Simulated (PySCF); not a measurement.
Gas-phase reaction: 2 Sn(OH)2 = SnO + SnH4 + 3 O

Method: PySCF energies plus ideal-gas RRHO corrections (1 bar). † marks an energy on the PBE0/def2-TZVP geometry and frequencies. MP2 freezes the core. Open shells (unrestricted): O (multiplicity 3, electronic degeneracy 9); the rest are closed-shell singlets. Spin-orbit splitting is ignored; it lowers the true energy and changes the entropy of O. B3LYP is the form with VWN-RPA correlation. Sn: scalar-relativistic def2 core potential, no spin-orbit coupling. Sn(OH)2: computed as isolated molecules; such fragments, hydroxides, amides, oligomers or adducts are transient or little studied in the gas. MP2 isn't extrapolated to the basis-set limit; its ΔH°(298 K) is 1558.2 kJ in def2-SVP and 1728.6 kJ in def2-TZVPP. The harmonic model lacks anharmonicity and excited electronic states, which grow with temperature; levels with a mode under 35 cm⁻¹ are left out. Internal rotation in Sn(OH)2 is treated as a harmonic vibration of one conformer, which makes the entropy rough.

ΔH° and ΔS° at 298 K: B3LYP/def2-TZVP† 1655 kJ, 356 J/K; MP2/def2-SVP† 1558 kJ, 356 J/K; MP2/def2-TZVPP† 1729 kJ, 356 J/K.

Q: With the heat capacities included, give log10 K (1 bar) at 1000, 1600, 1800, 2000, 2500 K from B3LYP/def2-TZVP†, MP2/def2-SVP†, MP2/def2-TZVPP†.

A: 
```tsv
T (K)	B3LYP/def2-TZVP†	MP2/def2-SVP†	MP2/def2-TZVPP†
1000	-67.9	-62.8	-71.7
1600	-35.4	-32.2	-37.8
1800	-29.4	-26.5	-31.5
2000	-24.5	-22.0	-26.5
2500	-15.9	-13.8	-17.4
```
